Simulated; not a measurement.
# C (diamond structure), [111] wires, ended by H, dimers on {100} faces where they fit: depth of the top filled level under vacuum against diameter

These are PBE (plane waves to 420 eV, PAW) values and carry that method's errors.

Model cells with vacuum, atoms relaxed in the symmetry of the start, period held at the bulk value; no spin polarisation, no spin-orbit coupling. d is the diameter of a cylinder or sphere that holds the atoms under the ending at bulk density. The lowest empty level is a loosely bound surface state. The facets, and so the share of each kind of surface atom, change from size to size. All 9 runs at hand. Cells whose bonds changed on relaxing and cells without a resolved gap or vacuum level are not counted.

| cell | d (Å) | depth of the top filled level under vacuum (eV) | fit | residual |
|---|---|---|---|---|
| C14H18 | 4.05 | 5.83 | 5.82 | 0.01 |
| C24H24 | 5.30 | 5.06 | 5.07 | -0.01 |
| C28H24 | 5.73 | 4.96 | 4.89 | 0.07 |
| C38H30 | 6.67 | 4.53 | 4.58 | -0.05 |
| C74H42 | 9.31 | 3.94 | 4.03 | -0.09 |
| C110H42 | 11.35 | 3.86 | 3.78 | 0.08 |
| C122H54 | 11.96 | 3.64 | 3.72 | -0.08 |
| C170H54 | 14.12 | 3.63 | 3.56 | 0.07 |

Least squares on these 8 rows with a + b/d gives a = 2.645, b = 12.88; the standard error (residuals over rows less coefficients) is 0.074 eV. It is the least of the forms tried; the others: a + b/d^1.5, 0.090 eV; a + b/d^2, 0.144 eV.

### Question
One run of the series is withheld: C182H66, d (Å) 14.61. What does the fit predict for it, and what does the run give?

### Answer
The fit gives 3.53 eV; the run gives 3.46 eV. The fit is high by 0.07 eV, within twice its standard error. The row lies beyond the fitted range.
